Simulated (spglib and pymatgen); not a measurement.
Space group Pnma (No. 62); a = 6.1306 Å, b = 3.5855 Å, c = 6.9307 Å, α = β = γ = 90.00°

| atom | site | symmetry | x | y | z |
|---|---|---|---|---|---|
| Nb | 4c | .m. | 0.0257 | 0.2500 | 0.8280 |
| Co | 4c | .m. | 0.1455 | 0.2500 | 0.4389 |
| P | 4c | .m. | 0.2805 | 0.2500 | 0.1195 |

Question: Decompose the zone-centre vibrations into irreducible representations and say which are IR or Raman active.

Answer: Point group mmm, 12 atoms in the primitive cell, 36 modes. Γ = 6Ag + 3B1g + 6B2g + 3B3g + 3Au + 6B1u + 3B2u + 6B3u. Acoustic: B1u + B2u + B3u. IR active: 5B1u + 2B2u + 5B3u. Raman active: 6Ag + 3B1g + 6B2g + 3B3g. Silent: 3Au. (Labels as in phonopy's character tables, standard setting.)

Question: Which tensor components does the point group allow?

Answer: 
```
Quantity                                                                               Result
------------------------  -------------------------------------------------------------------
Point group                                                                               mmm
Centre of inversion                                                                       yes
Chiral (Sohncke) group                                                                     no
Spontaneous polarisation                                                            forbidden
Dielectric tensor                                       3 independent; non-zero ε11, ε22, ε33
Piezoelectric tensor                                                                 all zero
Elastic tensor            9 independent; non-zero C11, C12, C13, C22, C23, C33, C44, C55, C66
```

(Cartesian frame: a along x, b in the xy plane; Voigt indices.)

Structure: Materials Project mp-21449, relaxed with DFT. By spglib and pymatgen, symprec 0.01 Å.
